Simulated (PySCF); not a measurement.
Gas-phase reaction: 2 AlH3 + C4H8 (cis-2-butene) ⇌ 2 AlH(CH3)2

Energies from PySCF, thermal terms from the rigid-rotor harmonic-oscillator model, ideal gas at 1 bar. S°(298 K) at PBE0/def2-TZVP differs from the NASA 1993 table for C4H8 (cis-2-butene) (-6 J/mol/K); whether the harmonic model or the table's entry is off was not settled. † marks an energy on the PBE0/def2-TZVP geometry and frequencies; other levels use their own. MP2 and CCSD(T) freeze the core. 6-31G* has spherical d functions here. All species are closed-shell singlets. Methyl groups turn as free rotors in AlH(CH3)2. AlH3, AlH(CH3)2: computed as isolated molecules; such fragments, hydroxides, amides, oligomers or adducts are transient or little studied in the gas. MP2 isn't extrapolated to the basis-set limit; its ΔH°(298 K) is -221.8 kJ in def2-SVP and -256.1 kJ in def2-TZVPP. CCSD(T) isn't extrapolated to the basis-set limit. The harmonic model lacks anharmonicity and excited electronic states, which grow with temperature; levels with a mode under 35 cm⁻¹ are left out. Internal rotation in C4H8 (cis-2-butene) is treated as a harmonic vibration of one conformer, which makes the entropy rough.

```
level               ΔE electronic, kJ  ΔH°(298 K), kJ  ΔS°(298 K), J/K  ΔG°(2000 K), kJ
------------------  -----------------  --------------  ---------------  ---------------
CCSD(T)/def2-SVP†                -222            -202              -88              -24
HF/6-31G*                        -205            -185              -91                0
M06-2X/def2-TZVP†                -293            -273              -88              -95
MP2/def2-SVP†                    -241            -222              -88              -44
MP2/def2-TZVPP†                  -276            -256              -88              -78
PBE/def2-SVP                     -253            -233              -87              -58
PBE/def2-TZVP†                   -270            -250              -88              -72
ωB97X-V/def2-TZVP†               -264            -244              -88              -66
```
ΔH° is lowest at M06-2X/def2-TZVP† and highest at HF/6-31G*. No reference value is set beside these.
